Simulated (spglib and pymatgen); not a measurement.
This cell was written in a non-standard basis with a shifted origin.

```
Co2SnO4
1.0
    5.97675     0.00000     0.00000
    2.98838    -9.33063     4.35543
    5.97675    -6.22042     0.00000
Co O Sn
4 8 2
Direct
  0.26922   0.26509   0.14818
  0.79576   0.04163   0.98337
  0.74268   0.48855   0.31299
  0.76922   0.26509   0.14818
  0.78101   0.76085   0.40454
  0.22203   0.23457   0.96063
  0.75743   0.76933   0.89182
  0.75537   0.23457   0.42729
  0.24895   0.76085   0.40454
  0.78307   0.29561   0.86907
  0.31641   0.29561   0.33573
  0.28949   0.76933   0.89182
  0.76922   0.76509   0.64818
  0.26922   0.76509   0.14818
```

Problem. Determine the space group and list the independent atoms.

Solution. Orthorhombic, point group mmm, Pearson symbol oI28; the primitive cell holds 14 atoms. Sites, in one of the equivalent choices of origin:

Space group Imma (No. 74); a = 5.9768 Å, b = 6.2204 Å, c = 8.7109 Å, α = 90.00°, β = 90.00°, γ = 90.00°

```
atom  site  symmetry       x       y       z
----  ----  --------  ------  ------  ------
Co      4e       mm2  0.0000  0.2500  0.1383
Co      4d     .2/m.  0.2500  0.2500  0.7500
Sn      4b     2/m..  0.0000  0.0000  0.5000
O       8i       .m.  0.2340  0.2500  0.5021
O       8h       m..  0.0000  0.0167  0.7347
```

Structure: Materials Project mp-36028, relaxed with DFT. Worked out with spglib and pymatgen to 0.01 Å.
